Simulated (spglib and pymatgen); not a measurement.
Total pair distribution g(r) of the ideal crystal, all pairs weighted alike, broadened by a Gaussian of σ = 0.08 Å:

```
r (Å)  g(r)
-----  ----
1.5    0.00
1.6    0.08
1.7    0.56
1.8    1.07
1.9    0.91
2.0    0.34
2.1    0.49
2.2    2.23
2.3    2.48
2.4    0.65
2.5    0.37
2.6    1.41
2.7    1.79
2.8    0.83
2.9    0.99
3.0    1.42
3.1    1.56
3.2    1.40
3.3    0.83
3.4    0.58
3.5    0.68
3.6    0.54
3.7    0.24
3.8    0.40
3.9    0.65
4.0    1.04
4.1    1.47
4.2    1.81
4.3    1.74
4.4    1.15
4.5    0.43
4.6    0.28
4.7    0.54
4.8    1.01
4.9    1.15
5.0    1.29
5.1    1.57
5.2    1.51
5.3    1.30
5.4    0.65
5.5    0.54
5.6    0.82
5.7    0.78
5.8    0.82
5.9    0.95
6.0    1.17
```

Q: Which structure gives this pair distribution?
(A) TbB2Os, Pnma (No. 62), a = 5.9024 Å, b = 5.3162 Å, c = 6.3845 Å, α = β = γ = 90.00°
(B) TbB2Rh3, P6/mmm (No. 191), a = b = 5.3798 Å, c = 3.1417 Å, α = β = 90.00°, γ = 120.00°
(C) TbBRh3, Pm-3m (No. 221), a = b = c = 4.1792 Å, α = β = γ = 90.00°
(D) Tb(CoB)2, I4/mmm (No. 139), a = b = 3.5378 Å, c = 9.4347 Å, α = β = γ = 90.00°

A: A, TbB2Os, Pnma (No. 62), a = 5.9024 Å, b = 5.3162 Å, c = 6.3845 Å, α = β = γ = 90.00°

Other candidates: TbBRh3, DFT-relaxed, Materials Project mp-3869; Tb(CoB)2, DFT-relaxed, Materials Project mp-3893; TbB2Rh3, DFT-relaxed, Materials Project mp-1072051.

Coordinates from mp-1189495 of the Materials Project (computed, not measured). Worked out with spglib and pymatgen to 0.01 Å.
